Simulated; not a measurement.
## Input and output of a self-consistent single point for the (001) slab of BaSi2 (parent structure as set up here; 6 atoms in the cell) (unnamed code)

Method of the run: PBE (plane waves, PAW; the unnamed code).

Input as run:

Input for the unnamed code:
```yaml
crystal:
  lattice:
    - [4.08639200, 0.00000000, 0.00000000]
    - [-2.04319600, 3.53891900, 0.00000000]
    - [0.00000000, 0.00000000, 16.63690000]
  atoms:
    - { symbol: Ba, position: [0.00000000, 0.00000000, 0.43351200] }
    - { symbol: Ba, position: [0.00000000, 0.00000000, 0.69946300] }
    - { symbol: Si, position: [0.33333300, 0.66666700, 0.30053700] }
    - { symbol: Si, position: [0.66666700, 0.33333300, 0.30053700] }
    - { symbol: Si, position: [0.33333300, 0.66666700, 0.56648800] }
    - { symbol: Si, position: [0.66666700, 0.33333300, 0.56648800] }
kpoints:
  mp_grid: { grid: [6, 6, 1] }
hamiltonian:
  xc: pbe
  pseudopotentials: { kind: paw }
scf:
  occupations: { method: cold, width: 0.136 }
output:
  forces: true
  eigenvalues: true
  stress: true
```

Log, with long lists cut:

```
WARN the atoms were moved onto the symmetric positions of the space group found under crystal.symmetry.tolerance 1.0e-5 (fractional …
WARN basis.ecutwfc = 420 eV, the default
WARN dft: RAYON_NUM_THREADS=1 ignored (pool sized by the plan → 1); use --threads N
Pseudopotentials: kind: paw
Pseudopotential: Ba, paw, valence charge 10
Pseudopotential: Si, paw, valence charge 4
Crystal: 6 atoms, lattice volume = 240.593 Å³
Basis set: ecut = 420 eV, 4675 PW (Γ), exchange–correlation on 60×60×240 points (8 copies of the dense FFT grid, shifted against one another)
Bands: 24, of which v1, the nominal top of the filled ones, is band 18 counted from 1 (17 counted from 0)
Symmetry: 12 space group operations
Space group: P6mm (ITA 183), of the structure as read, at distance tolerance 6.2e-5 Å
k-points: 7 of 36
Initial density: superposition of atomic densities (neutral atoms: chi_scale 0, normalization atom), corrected by the library's trained network
Initial wavefunctions: pseudopotential atomic-orbital guess
Eigensolver: davidson
Functional: x = pbe(κ = 0.804, μ = 0.2195149727645171), c = pbe(β = 0.06672455060314922)
SCF iter   1: F=—  HF=-14442.746591 eV  |F-HF|=—  |Δ(HF+E_count)|=         —  Δρ=1.01e-2  dr2=1.04e1  ethr=1.77e-3  ⟨swp⟩=11.4  Hψ=1224  notcnv=0
all-band conjugate gradients solve this SCF's bands
preconditioner: auto → LDOS
SCF iter   2: F=—  HF=-14442.419327 eV  |F-HF|=—  |Δ(HF+E_count)|=   3.27e-1  S|Δr|=    0.00e0  Δρ=6.14e-3  dr2=8.27e-1  ethr=1.77e-3  ⟨swp⟩=4.1  Hψ=336  notcnv=0  defer=4
SCF iter   3: F=—  HF=-14442.357657 eV  |F-HF|=—  |Δ(HF+E_count)|=   6.17e-2  S|Δr|=    0.00e0  Δρ=2.86e-3  dr2=1.28e-1  ethr=1.77e-3  ⟨swp⟩=3.0  Hψ=274  notcnv=0  defer=5
SCF iter   4: F=—  HF=-14442.339934 eV  |F-HF|=—  |Δ(HF+E_count)|=   1.77e-2  S|Δr|=    0.00e0  Δρ=1.01e-3  dr2=2.50e-2  ethr=3.56e-4  ⟨swp⟩=2.1  Hψ=245  notcnv=0  defer=5
SCF iter   5: F=—  HF=-14442.338505 eV  |F-HF|=—  |Δ(HF+E_count)|=   1.43e-3  S|Δr|=    0.00e0  Δρ=3.73e-4  dr2=4.24e-3  ethr=6.94e-5  ⟨swp⟩=1.9  Hψ=218  notcnv=0  defer=4
SCF iter   6: F=—  HF=-14442.338348 eV  |F-HF|=—  |Δ(HF+E_count)|=   1.57e-4  S|Δr|=    0.00e0  Δρ=1.52e-4  dr2=4.85e-4  ethr=1.18e-5  ⟨swp⟩=2.0  Hψ=192  notcnv=0  defer=4
SCF iter   7: F=—  HF=-14442.338374 eV  |F-HF|=—  |Δ(HF+E_count)|=   2.60e-5  S|Δr|=    0.00e0  Δρ=7.04e-5  dr2=1.53e-4  ethr=1.35e-6  ⟨swp⟩=2.1  Hψ=244  notcnv=0  defer=4
SCF iter   8: F=—  HF=-14442.338371 eV  |F-HF|=—  |Δ(HF+E_count)|=   2.34e-6  S|Δr|=    0.00e0  Δρ=2.50e-5  dr2=6.76e-6  ethr=4.25e-7  ⟨swp⟩=1.9  Hψ=181  notcnv=0  defer=4
SCF iter   9: F=—  HF=-14442.338372 eV  |F-HF|=—  |Δ(HF+E_count)|=   1.80e-7  S|Δr|=    0.00e0  Δρ=8.78e-6  dr2=4.21e-7  ethr=1.88e-8  ⟨swp⟩=2.3  Hψ=266  notcnv=0  defer=4
SCF iter  10: F=-14442.338372 eV  HF=-14442.338372 eV  |F-HF|=5.71e-9  |Δ(HF+E_count)|=   2.59e-7  S|Δr|=    0.00e0  Δρ=2.28e-6  dr2=5.28e-8  ethr=2.78e-10  ⟨swp⟩=13.6  Hψ=1055  notcnv=0
SCF 1 converged in 10 iterations: F = -14442.338372 eV  dr2 = 5.28e-8
SCF converged after 10 iterations
Stability not checked (fill_not_monotonic)
Free energy (F): -14442.338372 eV
Harris-Foulkes:  -14442.338372 eV  (|F-HF|=5.71e-9)
Internal energy: -14442.340163 eV  (E = F + TS)
E sigma→0 (E₀):  -14442.338969 eV
Entropy (-TS):   0.001791 eV (0.298 meV/atom)
Fermi energy:    4.361925 eV
--- Per-component energies (eV) ---
  E_band       = -200.244865
  E_kinetic    = 507.256637
  E_local      = -5532.612296  (includes V_loc(G=0)·N_el)
  E_nonlocal   = 219.018636
  E_hartree    = 2575.608459
  E_xc         = -560.683051
  E_vxc        = -463.577405  (∫ρ·V_xc dr)
  E_paw        = -12503.008542  (= ΣΔE_a)
  E_vpaw       = -81.554267  (= ΣTr[D̂ρ^β])
  E_aug_tail   = 0.000020  (compensation charges beyond the density's cutoff)
  E_ewald      = 852.079973
  E_smearing   = 0.001791  (= −TS)
  E_closure    = 0.000000  (closes the sum)
  Σ components = -14442.338372   (vs F -14442.338372, Δ=0.00e0)
--- Forces (eV/Å), atoms counted from 1 ---
  atom   1  Ba     0.00000000    -0.00000000    -0.03179180
  atom   2  Ba    -0.00000000     0.00000000     0.99449338
  atom   3  Si     0.00000000    -0.00000000    -0.74410674
  atom   4  Si    -0.00000000     0.00000000    -0.74410674
  atom   5  Si    -0.00000000     0.00000000     0.26280430
  atom   6  Si     0.00000000    -0.00000000     0.26280430
  max |Σ_I F_I| component: 9.67e-5 eV/Å
--- Stress (GPa, compression-positive) ---
        2.745739      -0.000000      -0.000000
        0.000000       2.745739       0.000000
       -0.000000       0.000000       5.825066
  P = ⅓ Tr σ = 3.7722 GPa (37.722 kbar)
  The stress holds the Pulay correction. Without it, at fixed plane waves, as pw.x and ABINIT print it: P = 3.7642 GPa
--- Band table (eV; the first three rows and the last of 7) ---
  k-point 0: bands = ["-23.8171", "-22.7110", "-9.7844", "-9.0278", "-8.6937", "-8.6937", "-7.6677", "-7.6677", "-6.5980", "-5.3407", "0.4820", "1.6928", "1.6928", "1.7546", "2.0105", "2.0105", "3.6313", "3.9107", "4.0358", "4.6581", "4.6743", [...]
  k-point 1: bands = ["-23.7947", "-22.6853", "-9.6722", "-8.9530", "-8.9040", "-8.7472", "-8.0852", "-7.7319", "-6.1512", "-5.2729", "-0.0703", "0.1519", "0.9779", "1.3689", "1.6067", "1.8963", "3.9263", "4.1048", "4.5674", "5.2297", "5.2508", [...]
  k-point 2: bands = ["-23.7492", "-22.6332", "-9.5445", "-9.2946", "-8.8511", "-8.6935", "-8.5856", "-7.8555", "-5.2904", "-5.0898", "-2.0901", "-1.9070", "0.7694", "1.2003", "1.9175", "2.1876", "3.2011", "3.5722", "4.4030", "5.0357", "5.5488", [...]
  k-point 6: bands = ["-23.7147", "-22.5936", "-9.3797", "-9.3797", "-9.1956", "-8.5441", "-8.5441", "-8.3353", "-4.1296", "-4.1296", "-3.6033", "-3.6033", "-0.6170", "0.1928", "2.8532", "2.8532", "3.5484", "3.5484", "5.4013", "5.4013", "6.9193", [...]
```

The run converged in 10 iterations.

The starting cell was generated: these elements placed on a structure prototype, without a prior relaxation; it need not be a known phase or ordering of this composition. The slab is cut from that crystal, and its faces are unrelaxed. Spin polarisation is off, though cut faces can carry moments; the slab shows no gap. The two faces of this cut differ, and no dipole correction was used.
